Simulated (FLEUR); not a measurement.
FLEUR run on PbS (I4mm, 2 atoms in the cell): self-consistent single point.

Method of the run: PBEsol, all-electron FLAPW (FLEUR), scalar-relativistic valence in FLEUR.

```yaml
crystal:
  lattice:
    - [0.00000, 2.95515, 2.95515]
    - [2.95515, 0.00000, 2.95515]
    - [2.95515, 2.95515, 0.00000]
  atoms:
    - { symbol: Pb, position: [0.00846, 0.00846, 0.99154] }
    - { symbol: S, position: [0.50000, 0.50000, 0.50000] }
```

Reference input (self-consistent single point, DFT, PBEsol, all-electron FLAPW (FLEUR), scalar-relativistic valence): Kmax = 4 1/bohr; GmaxXC = 16 1/bohr; xcFunctional = PBEs; jspins = 1; l_soc = F; mode = hist; fermiSmearingEnergy = 0.00073499 Htr; mesh (inpgen div1-3) = 3 3 3; inpgen gamma flag = false; Gmax = 16 1/bohr; numbands = 0; maxIterBroyd = 15. This run's input differs from it in these lines:

```diff
@@ -15,3 +15,3 @@
 &exco xctyp='PBEs' /
-&kpt div1=3 div2=3 div3=3 /
+&kpt div1=2 div2=2 div3=2 /
 &end /
```

Output, abridged:

```
      Welcome to FLEUR        (www.flapw.de)
      MaX-Release 8.1          (www.max-centre.eu)
 bin size:            3
**************FLEUR-Error*****************
Error message: Bin size too small
Error occurred in subroutine: types_kpts%gen_bz
Error from PE:0/1
 Last known location:
```

The program stopped before any SCF iteration. 

The starting cell has typed, rounded lattice constants, without a prior relaxation at this level. Its lattice was rescaled by up to half a per cent. One atom was moved a little off its site on purpose. Values depend on the basis (sphere radii, cutoffs, local orbitals), which need not be converged.
